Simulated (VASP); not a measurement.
# SnTe: the relaxed cell at several levels, part 2 of 3

Aim: relax SnTe at several levels and hold each cell against experiment. LASPH is on for some levels and off for others; the table marks which. The start is a cell from a database of measured crystal structures.

VASP 6.6.1, plane waves and PAW; the level of theory is named at each step.

So far. Step 2 (Relaxation with LDA): It ends with forces that vanish by symmetry and a pressure of 0.00 GPa. The volume lies -3.0 % from that of the database's start, part of which can be the thermal and zero-point expansion of its experiment. LDA is known to overbind. The conventional cell has a = 6.237 Å. Step 3 (Relaxation with PBEsol): It ends at 31.02 Å³/atom, -0.8 % from the start, with 0.00 GPa left. The conventional cell has a = 6.284 Å.

The database entry behind the starting cell differs from later determinations by our own check (about 0.3 % short), so it need not match the best structure at ambient conditions.

## 4. Relaxation with PBE

This step: PBE; plane waves and PAW (Sn_d, Te) (VASP 6.6.1).

PBE, the usual starting point, adds the gradient of the density.

The input, INCAR:

```
SYSTEM = SnTe
PREC = Accurate
ENCUT = 520
EDIFF = 1E-06
NELM = 100
ISMEAR = -1
SIGMA = 0.05
LREAL = .FALSE.
ALGO = Normal
GGA = PE
NBANDS = 16
LORBIT = 11
LWAVE = .FALSE.
LCHARG = .FALSE.
KPAR = 2
IBRION = 2
NSW = 60
ISIF = 3
EDIFFG = -0.01
```

The input, POSCAR:

```
SnTe
1.0
    0.0000000000      3.1508500000      3.1508500000
    3.1508500000      0.0000000000      3.1508500000
    3.1508500000      3.1508500000      0.0000000000
Sn Te
1 1
Direct
    0.0000000000      0.0000000000      0.0000000000
    0.5000000000      0.5000000000      0.5000000000
```

The input, KPOINTS:

```
Automatic mesh
0
Gamma
5 5 5
0 0 0
```

The projector-augmented-wave data sets are Sn_d and Te (PBE family, release 64).

Command:

```bash
$ mpirun -np 2 vasp_std
```

What it wrote:

```text
[banner, memory and clock lines left out]
running    2 mpi-ranks, on    1 nodes
[...]
LDA part: xc-table for (Slater+PW92), standard interpolation
 POSCAR, INCAR and KPOINTS ok, starting setup
[...]
entering main loop
       N       E                     dE             d eps       ncg     rms          rms(c)
DAV:   1     0.123957455047E+03    0.12396E+03   -0.96650E+03   320   0.142E+03
DAV:   2     0.251740748372E+01   -0.12144E+03   -0.11872E+03   360   0.362E+02
DAV:   3    -0.733620484250E+01   -0.98536E+01   -0.98322E+01   400   0.873E+01
DAV:   4    -0.758667332704E+01   -0.25047E+00   -0.25043E+00   392   0.155E+01
[...]
DAV:  10    -0.754747948696E+01    0.83583E-05   -0.67194E-05   408   0.735E-02    0.187E-02
DAV:  11    -0.754748338271E+01   -0.38958E-05   -0.36744E-05   392   0.498E-02    0.301E-02
DAV:  12    -0.754748353502E+01   -0.15230E-06   -0.23549E-06   344   0.109E-02
   1 F= -.75474835E+01 E0= -.75474627E+01  d E =-.754748E+01
[...]
DAV:   5    -0.756760452335E+01    0.19543E-02   -0.15920E-03   432   0.303E-01    0.777E-02
DAV:   6    -0.756756802864E+01    0.36495E-04   -0.19825E-04   416   0.209E-01    0.219E-02
DAV:   7    -0.756756783263E+01    0.19601E-06   -0.73291E-06   360   0.232E-02
   2 F= -.75675678E+01 E0= -.75675544E+01  d E =-.200843E-01
 trial-energy change:   -0.020084  1 .order   -0.020800   -0.052029    0.010429
 step:   0.8230(harm=  0.8330)  dis= 0.00000  next Energy=    -7.568495 (dE=-0.210E-01)
[...]
N       E                     dE             d eps       ncg     rms          rms(c)
DAV:   1    -0.758733799118E+01   -0.19770E-01   -0.40123E-01   408   0.904E+00    0.783E-01
DAV:   2    -0.757230999519E+01    0.15028E-01   -0.24678E-02   408   0.234E+00    0.333E-01
DAV:   3    -0.756868166991E+01    0.36283E-02   -0.10499E-02   408   0.142E+00    0.717E-02
DAV:   4    -0.756859651018E+01    0.85160E-04   -0.29502E-04   352   0.161E-01    0.674E-02
DAV:   5    -0.756855094333E+01    0.45567E-04   -0.47536E-05   424   0.496E-02    0.139E-02
DAV:   6    -0.756855062053E+01    0.32280E-06   -0.45344E-06   384   0.318E-02
   3 F= -.75685506E+01 E0= -.75685363E+01  d E =-.210671E-01
[...]
reached required accuracy - stopping structural energy minimisation
```

It took 31 s on 2 MPI ranks of AMD EPYC 7R43, shared host; peak memory 0.36 GiB.

Parts of OUTCAR (step 4):

```text
  Total       -0.0076151     -0.0076151     -0.0076151      0.0000000      0.0000000      0.0000000
  in kB       -0.1854907     -0.1854907     -0.1854907      0.0000000      0.0000000      0.0000000
  external PRESSURE =      -0.1854907 kB  Pullay stress =       0.0000000 kB

 POSITION                                       TOTAL-FORCE (eV/Angst)
 -----------------------------------------------------------------------------------
      0.00000      0.00000      0.00000         0.000000      0.000000      0.000000
      3.20389      3.20389      3.20389        -0.000000     -0.000000     -0.000000
 -----------------------------------------------------------------------------------
    total drift:                               -0.000000      0.000000      0.000000

  FREE ENERGIE OF THE ION-ELECTRON SYSTEM (eV)
  ---------------------------------------------------
  free  energy   TOTEN  =        -7.5685506205 eV

  energy  without entropy=       -7.5685219314  energy(sigma->0) =       -7.56853628

[... 2 parts as in an earlier step ...]

[... 2 further parts left out ...]
[key lines of the parts left out:]
E-fermi :   6.4195
```

Step by step:

```tsv
step	energy less that of the first step (eV)	largest force (eV/Å)	pressure (GPa)	volume (Å³)
1	0.0000	0.0000	2.17	62.56
2	-0.0201	0.0000	-0.41	66.48
3	-0.0211	0.0000	-0.02	65.78
```

```tsv
conventional cell, symmetrised	before	after	change
a (Å)	6.302	6.408	+1.7 %
b (Å)	6.302	6.408	+1.7 %
c (Å)	6.302	6.408	+1.7 %
volume (Å³/atom)	31.28	32.89	+5.1 %
```

The relaxed structure:

```xyz
2
Lattice="0.0000 3.2039 3.2039 3.2039 0.0000 3.2039 3.2039 3.2039 0.0000" Properties=species:S:1:pos:R:3 pbc="T T T"
Sn    0.0000    0.0000    0.0000
Te    3.2039    3.2039    3.2039
```

It ends at 32.89 Å³/atom, +5.1 % from the start, with -0.02 GPa left. The conventional cell has a = 6.408 Å.

## 5. Relaxation with r2SCAN

This step: r2SCAN; plane waves and PAW (Sn_d, Te) (VASP 6.6.1).

r2SCAN adds the kinetic-energy density, costs more than a GGA and is run with LASPH.

INCAR: that of step 4 with these lines changed.

```diff
@@ -9,3 +9,4 @@
 ALGO = Normal
-GGA = PE
+METAGGA = R2SCAN
+LASPH = .TRUE.
 NBANDS = 16
```

POSCAR is that of step 4.

KPOINTS is that of step 4.

Command:

```bash
$ mpirun -np 2 vasp_std
```

What it wrote:

```text
[banner, memory and clock lines left out]
running    2 mpi-ranks, on    1 nodes
[...]
[... a notice as in an earlier step ...]

 LDA part: xc-table for (None), standard interpolation
 POSCAR, INCAR and KPOINTS ok, starting setup
[...]
entering main loop
       N       E                     dE             d eps       ncg     rms          rms(c)
DAV:   1     0.810419244305E+02    0.81042E+02   -0.98986E+03   320   0.146E+03
DAV:   2    -0.432934418690E+02   -0.12434E+03   -0.12150E+03   360   0.371E+02
DAV:   3    -0.534988434571E+02   -0.10205E+02   -0.10183E+02   392   0.903E+01
DAV:   4    -0.537557120791E+02   -0.25687E+00   -0.25683E+00   400   0.159E+01
[...]
DAV:  10    -0.506740411891E+02   -0.76615E-04   -0.14240E-04   408   0.109E-01    0.480E-02
DAV:  11    -0.506740571723E+02   -0.15983E-04   -0.32434E-05   384   0.490E-02    0.262E-02
DAV:  12    -0.506740575731E+02   -0.40077E-06   -0.32658E-06   400   0.276E-02
   1 F= -.50674058E+02 E0= -.50674035E+02  d E =-.506741E+02
[...]
DAV:   8    -0.506833544152E+02   -0.13896E-05   -0.32554E-06   336   0.157E-02    0.369E-03
DAV:   9    -0.506833544309E+02   -0.15778E-07   -0.56921E-07   184   0.733E-03
   2 F= -.50683354E+02 E0= -.50683346E+02  d E =-.929686E-02
 trial-energy change:   -0.009297  1 .order   -0.009894   -0.028312    0.008524
 step:   0.7504(harm=  0.7686)  dis= 0.00000  next Energy=   -50.684428 (dE=-0.104E-01)
[...]
N       E                     dE             d eps       ncg     rms          rms(c)
DAV:   1    -0.507034345921E+02   -0.20080E-01   -0.42993E-01   400   0.960E+00    0.822E-01
DAV:   2    -0.506882574578E+02    0.15177E-01   -0.26368E-02   400   0.242E+00    0.355E-01
DAV:   3    -0.506845120654E+02    0.37454E-02   -0.11014E-02   408   0.155E+00    0.705E-02
DAV:   4    -0.506844288228E+02    0.83243E-04   -0.35788E-04   320   0.183E-01    0.361E-02
DAV:   5    -0.506844125869E+02    0.16236E-04   -0.45435E-05   424   0.573E-02    0.210E-02
DAV:   6    -0.506844144566E+02   -0.18697E-05   -0.10066E-05   384   0.249E-02    0.552E-03
DAV:   7    -0.506844135583E+02    0.89833E-06   -0.56082E-07   216   0.876E-03
   3 F= -.50684414E+02 E0= -.50684403E+02  d E =-.103560E-01
[...]
reached required accuracy - stopping structural energy minimisation
```

It took 2.6 min on 2 MPI ranks; peak memory 0.39 GiB; 5.1 min of CPU time.

Parts of OUTCAR (step 5):

```text
  Total        0.0036813      0.0036813      0.0036813      0.0000000      0.0000000      0.0000000
  in kB        0.0911441      0.0911441      0.0911441      0.0000000      0.0000000      0.0000000
  external PRESSURE =       0.0911441 kB  Pullay stress =       0.0000000 kB

 POSITION                                       TOTAL-FORCE (eV/Angst)
 -----------------------------------------------------------------------------------
      0.00000      0.00000      0.00000        -0.000000      0.000000      0.000000
      3.18652      3.18652      3.18652         0.000000     -0.000000     -0.000000
 -----------------------------------------------------------------------------------
    total drift:                               -0.000000      0.000000      0.000000

  FREE ENERGIE OF THE ION-ELECTRON SYSTEM (eV)
  ---------------------------------------------------
  free  energy   TOTEN  =       -50.6844135583 eV

  energy  without entropy=      -50.6843918615  energy(sigma->0) =      -50.68440271

[... 2 parts as in an earlier step ...]

[... 2 further parts left out ...]
[key lines of the parts left out:]
E-fermi :   6.6575
```

Relaxation path:

```tsv
step	energy less that of the first step (eV)	largest force (eV/Å)	pressure (GPa)	volume (Å³)
1	0.0000	0.0000	1.60	62.56
2	-0.0093	0.0000	-0.46	65.44
3	-0.0104	0.0000	0.01	64.71
```

```tsv
conventional cell, symmetrised	before	after	change
a (Å)	6.302	6.373	+1.1 %
b (Å)	6.302	6.373	+1.1 %
c (Å)	6.302	6.373	+1.1 %
volume (Å³/atom)	31.28	32.36	+3.4 %
```

The relaxed structure:

```
Sn Te
1.0
     0.00000    3.18652    3.18652
     3.18652    0.00000    3.18652
     3.18652    3.18652    0.00000
Sn Te
1 1
Direct
  0.00000 0.00000 0.00000
  0.50000 0.50000 0.50000
```

It ends at 32.36 Å³/atom, +3.4 % from the start, with 0.01 GPa left. The conventional cell has a = 6.373 Å.

## 6. Relaxation with PBE + D3(BJ)

This step: PBE with D3(BJ); plane waves and PAW (Sn_d, Te) (VASP 6.6.1).

A dispersion term adds the long-range attraction that semilocal functionals lack. D3 with Becke-Johnson damping keeps a finite attraction at short range.

INCAR: that of step 5 with these lines changed.

```diff
@@ -9,4 +9,4 @@
 ALGO = Normal
-METAGGA = R2SCAN
-LASPH = .TRUE.
+GGA = PE
+IVDW = 12
 NBANDS = 16
```

POSCAR is that of step 5.

KPOINTS is that of step 5.

Command:

```bash
$ mpirun -np 2 vasp_std
```

What it wrote:

```text
[... set-up lines as in an earlier step ...]
 entering main loop
       N       E                     dE             d eps       ncg     rms          rms(c)
[... 12 cycles as in an earlier step ...]
   1 F= -.83493168E+01 E0= -.83492960E+01  d E =-.834932E+01
[...]
reached required accuracy - stopping structural energy minimisation
```

Elapsed: 13 s, on 2 MPI ranks; peak memory 0.35 GiB; 24 s of CPU time.

From OUTCAR (step 6):

```text
 Edisp (eV)   -0.80183

  Total       0.01479     0.01479     0.01479     0.00000    -0.00000     0.00000
  in kB       0.37867     0.37867     0.37867     0.00000    -0.00000     0.00000
  external pressure =        0.38 kB  Pullay stress =        0.00 kB

 POSITION                                       TOTAL-FORCE (eV/Angst)
 -----------------------------------------------------------------------------------
      0.00000      0.00000      0.00000         0.000000      0.000000     -0.000000
      3.15085      3.15085      3.15085        -0.000000     -0.000000      0.000000
 -----------------------------------------------------------------------------------
    total drift:                               -0.000000      0.000000      0.000000

  FREE ENERGIE OF THE ION-ELECTRON SYSTEM (eV)
  ---------------------------------------------------
  free  energy   TOTEN  =        -8.3493168310 eV

  energy  without entropy=       -8.3492750907  energy(sigma->0) =       -8.34929596

[... 2 parts as in an earlier step ...]

[... 2 further parts left out ...]
[key lines of the parts left out:]
E-fermi :   7.0581
```

It ends at 31.28 Å³/atom, under 0.05 % from the start, with 0.04 GPa left. The conventional cell has a = 6.302 Å. Against plain PBE, the dispersion term moves a by -1.7 %.

## 7. Relaxation with r2SCAN + rVV10

This step: r2SCAN with rVV10; plane waves and PAW (Sn_d, Te) (VASP 6.6.1).

LUSE_VDW switches on a nonlocal correlation term for dispersion.

INCAR: that of step 6 with these lines changed.

```diff
@@ -9,4 +9,8 @@
 ALGO = Normal
-GGA = PE
-IVDW = 12
+METAGGA = R2SCAN
+LUSE_VDW = .TRUE.
+IVDW_NL = 2
+BPARAM = 11.95
+CPARAM = 0.0093
+LASPH = .TRUE.
 NBANDS = 16
```

POSCAR is that of step 6.

KPOINTS is that of step 6.

Command:

```bash
$ mpirun -np 2 vasp_std
```

What it wrote:

```text
[banner, memory and clock lines left out]
running    2 mpi-ranks, on    1 nodes
[...]
|                                                                             |
|               ----> ADVICE to this user running VASP <----                  |
|                                                                             |
|     You have switched on vdW-DFT.                                           |
|     This routine was written and supplied by Jiri Klimes. We recommend      |
|     that you carefully read and cite the following publications:            |
|       J. Klimes, D.R. Bowler, A. Michelides                                 |
|          J. Phys.: Cond Matt. 22 022201 (2010)                              |
|       J. Klimes, D.R. Bowler, A. Michelides                                 |
|          Phys. Rev. B. 83, 195131 (2011)                                    |
|     and references therein.                                                 |
|                                                                             |

[...]
DAV:   3    -0.501478249181E+02    0.11873E-02   -0.34783E-03   408   0.875E-01    0.391E-02
Total rVV10 correction in eV:      0.5336841    23.9347916
Total rVV10 correction in eV:      0.5336841    23.9347916
DAV:   4    -0.501478013478E+02    0.23570E-04   -0.11246E-04   336   0.102E-01    0.199E-02
Total rVV10 correction in eV:      0.5336104    23.9347916
Total rVV10 correction in eV:      0.5336104    23.9347916
DAV:   5    -0.501477981068E+02    0.32410E-05   -0.14350E-05   432   0.326E-02    0.114E-02
Total rVV10 correction in eV:      0.5335567    23.9347916
Total rVV10 correction in eV:      0.5335567    23.9347916
DAV:   6    -0.501477996268E+02   -0.15200E-05   -0.32506E-06   360   0.145E-02    0.303E-03
Total rVV10 correction in eV:      0.5335480    23.9347916
Total rVV10 correction in eV:      0.5335480    23.9347916
DAV:   7    -0.501477991575E+02    0.46930E-06   -0.17647E-07   184   0.480E-03
Total rVV10 correction in eV:      0.5335385    23.9347916
Total rVV10 correction in eV:      0.5335385    23.9347916
Total rVV10 correction in eV:      0.5335423    23.9347916
Total rVV10 correction in eV:      0.5335423    23.9347916
   3 F= -.50147799E+02 E0= -.50147784E+02  d E =-.288480E-02
[...]
reached required accuracy - stopping structural energy minimisation
```

Run time: 5.7 min. Hardware: 2 MPI ranks; peak memory 0.71 GiB.

From OUTCAR (step 7):

```text
  Total        0.0030156      0.0030156      0.0030156      0.0000000      0.0000000      0.0000000
  in kB        0.0758775      0.0758775      0.0758775      0.0000000      0.0000000      0.0000000
  external PRESSURE =       0.0758775 kB  Pullay stress =       0.0000000 kB

 POSITION                                       TOTAL-FORCE (eV/Angst)
 -----------------------------------------------------------------------------------
      0.00000      0.00000      0.00000         0.000000     -0.000000      0.000000
      3.16944      3.16944      3.16944        -0.000000      0.000000     -0.000000
 -----------------------------------------------------------------------------------
    total drift:                               -0.000000      0.000000      0.000000

  FREE ENERGIE OF THE ION-ELECTRON SYSTEM (eV)
  ---------------------------------------------------
  free  energy   TOTEN  =       -50.1477991575 eV

  energy  without entropy=      -50.1477681557  energy(sigma->0) =      -50.14778366

[... 2 parts as in an earlier step ...]

[... 2 further parts left out ...]
[key lines of the parts left out:]
E-fermi :   6.8380
```

It ends at 31.84 Å³/atom, +1.8 % from the start, with 0.01 GPa left. The conventional cell has a = 6.339 Å. Against plain r2SCAN, the dispersion term moves a by -0.5 %.

## 8. Relaxation with PBE + D4

This step: PBE with D4; plane waves and PAW (Sn_d, Te) (VASP 6.6.1).

D4 lets the coefficients depend on atomic charges too.

INCAR: that of step 7 with these lines changed.

```diff
@@ -9,8 +9,4 @@
 ALGO = Normal
-METAGGA = R2SCAN
-LUSE_VDW = .TRUE.
-IVDW_NL = 2
-BPARAM = 11.95
-CPARAM = 0.0093
-LASPH = .TRUE.
+GGA = PE
+IVDW = 13
 NBANDS = 16
```

POSCAR is that of step 7.

KPOINTS is that of step 7.

Command:

```bash
$ mpirun -np 2 vasp_std
```

What it wrote:

```text
[... set-up lines as in an earlier step ...]
 entering main loop
       N       E                     dE             d eps       ncg     rms          rms(c)
[... 12 cycles as in an earlier step ...]
   1 F= -.84283129E+01 E0= -.84282921E+01  d E =-.842831E+01
[...]
reached required accuracy - stopping structural energy minimisation
```

Run time: 16 s. Hardware: 2 MPI ranks; peak memory 0.34 GiB.

[end of part 2 of 3]

[Lines on the potential files, build, host, timing and source positions are cut from VASP's logs without a mark.]

[Logs are printed without paths, hosts, clocks, repeated set-up lines and the standing remarks that a program may print on its own settings, such as how far it seeks lower states.]

[Hosts, paths, dates, database ids (printed as entryN), source tags and the programs' standing remarks are cut or masked in the printed files.]

[A measured line is paired with the nearest computed mode of its activity, which favours agreement.]

[In band tables of VASP the shares of atoms and orbitals are scaled to a sum of 1 inside the atoms' spheres.]
